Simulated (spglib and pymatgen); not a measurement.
Eu₂ZnP₂ in Cmc2₁

Space group Cmc2₁ (No. 36); a = 4.147 Å, b = 15.787 Å, c = 7.245 Å, α = β = γ = 90.00°

```tsv
atom	site	symmetry	x	y	z
Eu	4a	m..	0.0000	0.2945	0.4666
Eu	4a	m..	0.0000	0.5356	0.2984
Zn	4a	m..	0.0000	0.0945	0.6499
P	4a	m..	0.0000	0.0611	0.0008
P	4a	m..	0.0000	0.3321	0.0710
```

Problem. Expand the sites to the full conventional cell.

Solution. 20 atoms, in fractional coordinates:

```
atom       x       y       z
----  ------  ------  ------
Eu    0.0000  0.2945  0.4666
Eu    0.0000  0.7055  0.9666
Eu    0.5000  0.2055  0.9666
Eu    0.5000  0.7945  0.4666
Eu    0.0000  0.4644  0.7984
Eu    0.0000  0.5356  0.2984
Eu    0.5000  0.0356  0.2984
Eu    0.5000  0.9644  0.7984
Zn    0.0000  0.0945  0.6499
Zn    0.0000  0.9055  0.1499
Zn    0.5000  0.4055  0.1499
Zn    0.5000  0.5945  0.6499
P     0.0000  0.0611  0.0008
P     0.0000  0.9389  0.5008
P     0.5000  0.4389  0.5008
P     0.5000  0.5611  0.0008
P     0.0000  0.3321  0.0710
P     0.0000  0.6679  0.5710
P     0.5000  0.1679  0.5710
P     0.5000  0.8321  0.0710
```

Coordinates from mp-1078980 of the Materials Project (computed, not measured). (spglib and pymatgen; tolerance 0.01 Å.)
